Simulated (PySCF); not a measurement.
Gas-phase reaction: SnCl2 + 2 Br2 ⇌ SnBr4 + Cl2

Computed with PySCF (xtb for GFN2) and rigid-rotor harmonic-oscillator thermochemistry at 1 bar. † marks an energy on the PBE0/def2-TZVP geometry and frequencies; other levels use their own. MP2 and CCSD(T) freeze the core. All species are closed-shell singlets. Sn: scalar-relativistic def2 core potential, no spin-orbit coupling. Br: all electrons, no relativistic terms. MP2 isn't extrapolated to the basis-set limit; its ΔH°(298 K) is -227.2 kJ in def2-SVP and -204.2 kJ in def2-TZVPP. CCSD(T) isn't extrapolated to the basis-set limit. The harmonic model lacks anharmonicity and excited electronic states, which grow with temperature; levels with a mode under 35 cm⁻¹ are left out. Soft modes under 120 cm⁻¹ make the harmonic entropy rough for SnCl2, SnBr4.

| level | ΔE electronic, kJ | ΔH°(298 K), kJ | ΔS°(298 K), J/K | ΔG°(1000 K), kJ |
|---|---|---|---|---|
| CCSD(T)/def2-SVP† | -200 | -196 | -159 | -43 |
| GFN2-xTB | -25 | -21 | -142 | 115 |
| M06-2X/def2-TZVP† | -206 | -202 | -159 | -49 |
| MP2/def2-SVP† | -232 | -227 | -159 | -74 |
| PBE/def2-TZVP† | -151 | -147 | -159 | 6 |
| PBE0/def2-QZVP† | -177 | -172 | -159 | -19 |
| PBE0/def2-SVP† | -167 | -163 | -159 | -10 |
| ωB97M-V/def2-TZVP† | -187 | -183 | -159 | -30 |
ΔH° is lowest at MP2/def2-SVP† and highest at GFN2-xTB. No reference value is set beside these.
